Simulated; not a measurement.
## What a tighter setting buys: kpoints.mp_grid.grid, CsI (Pnma, 8 atoms in the cell)

Cell: a = 5.4714 Å, b = 5.3312 Å, c = 16.4694 Å, α = 90.00°, β = 90.00°, γ = 90.00°.

Method: PBEsol, PAW files made with PBE (plane waves).

Base settings: basis.ecutwfc = 30.9 Ry; kpoints.mp_grid.grid = 3 3 1; hamiltonian.xc = pbesol; hamiltonian.pseudopotentials = {kind: paw} (the program's default PAW files); scf.occupations.method = fermi_dirac; scf.occupations.width = 0.0037 Ry.

Misses are taken against the tightest run, 15 15 5, which need not be fully converged itself. The energy is the free energy per atom.

The count of work is k-points × plane waves × bands × iterations; it is no time, and leaves out set-up, grids and terms that scale otherwise. Core times come from one kind of shared machine and are given to one figure; runs under 30 s give none.

The starting cell comes from a database of computed structures (which also holds hypothetical and non-ambient phases and stackings), without a prior relaxation at this level. The program's pressure includes its estimate of the finite-basis (Pulay) stress.

```
kpoints.mp_grid.grid  energy less reference (meV/atom)  pressure less reference (GPa)  count of work / reference  core time / reference (rough)
--------------------  --------------------------------  -----------------------------  -------------------------  -----------------------------
1 1 1                                           609.61                           3.41                     0.0052                              –
2 2 1                                            16.70                           0.13                      0.019                              –
3 3 1                                             1.08                           0.01                      0.019                              –
4 4 2                                             0.07                           0.00                      0.083                              –
5 5 2                                             0.01                           0.00                      0.094                              –
6 6 2                                             0.00                           0.00                       0.15                              –
7 7 3                                             0.00                           0.00                       0.15                              –
8 8 3                                             0.00                           0.00                       0.26                            0.3
10 10 4                                           0.00                           0.00                       0.56                            0.5
12 12 4                                           0.00                           0.00                       0.77                            0.7
15 15 5                                           0.00                           0.00                        1.0                              1
```

Coarsest setting among those run that, with all tighter ones, holds the energy within 5 meV/atom of the reference: 3 3 1, off by 1.1 meV/atom; it needs 0.019 of the reference's count of work.

Coarsest setting among those run that, with all tighter ones, holds the energy within 0.5 meV/atom of the reference: 4 4 2, off by 0.07 meV/atom; it needs 0.083 of the reference's count of work.

The step from 2 2 1 to 5 5 2: it takes the miss in the energy from 17 to 0.01 meV/atom, for 5.1 times the count of work.

Keys are those of the program.
